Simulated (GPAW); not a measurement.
# The S K excitation threshold of CsSO3 (R3m) under uniform strain

For each volume the threshold was computed as E(hole, excited electron kept) − E(ground) (GPAW, LDA, 10-atom cell, total energies on 3×3×3 k points, hole spin-paired). The values are raw, 17 eV above the value with the free atom's term for the hole's spin taken off; only their change is used. The threshold is the spectrum's zero, where absorption may be weak, not the visible edge.

| volume | ln(V/V₀) | threshold (eV) |
| --- | --- | --- |
| V × 0.97 | -0.03046 | 2477.480 |
| V × 1 | +0.00000 | 2477.424 |
| V × 1.03 | +0.02956 | 2477.367 |
| V × 1.09 | +0.08618 | ? |

**Question.** Fit a straight line in ln(V/V₀), give its slope, and predict the threshold at V × 1.09.

The means of the given rows are x̄ = -0.00030 and Ē = 2477.424 eV. Σ(x − x̄)(E − Ē) = -0.003391 and Σ(x − x̄)² = 0.001801, so the slope is -1.88 eV, and the line passes the given rows within 0.001 eV. At x = +0.08618 it gives 2477.424 + (-1.88) × (+0.08648) = 2477.261 eV. The run gives 2477.252 eV, a miss of +0.009 eV over a total move of -0.228 eV. The slope is the clamped-ion volume deformation potential of the Fermi level against the S 1s level, with the hole's relaxation included: the threshold falls by 0.019 eV for 1 % of expansion. The excited electron's band filling changes with volume too and isn't taken out.

Wall times in the study that this comes from, which may hold more runs than are used here (GPAW, LDA, CsSO3, cutoff 500 eV), all on 2 MPI ranks of Arm Neoverse V2, shared host:

| run | atoms | k-mesh | spectrum's k-mesh | empty bands | core hole | wall time |
| --- | --- | --- | --- | --- | --- | --- |
| SCF | 5 | 5×5×5 | – | – | – | 25 s |
| core-level spectrum | 10 | 3×3×3 | 4×4×4 | 145 | XCH | 7.4 min |
| core-level spectrum | 10 | 3×3×3 | 4×4×4 | 141 | XCH | 7.2 min |
| core-level spectrum | 10 | 3×3×3 | 4×4×4 | 149 | XCH | 7.5 min |
| core-level spectrum | 10 | 3×3×3 | 4×4×4 | 158 | XCH | 8.6 min |

[Hosts, paths, dates, database ids (printed as entryN), source tags and the programs' standing remarks are cut or masked in the printed files.]

[Lists of maxima count a maximum above −3 eV only where it reaches 4 % of the highest in the window and stands out from its surroundings by 2 % of it (1.5 % where it reaches 55 %); shoulders and weaker maxima are passed over, and of the rest the first, up to two pre-edge ones and the few strongest are named.]
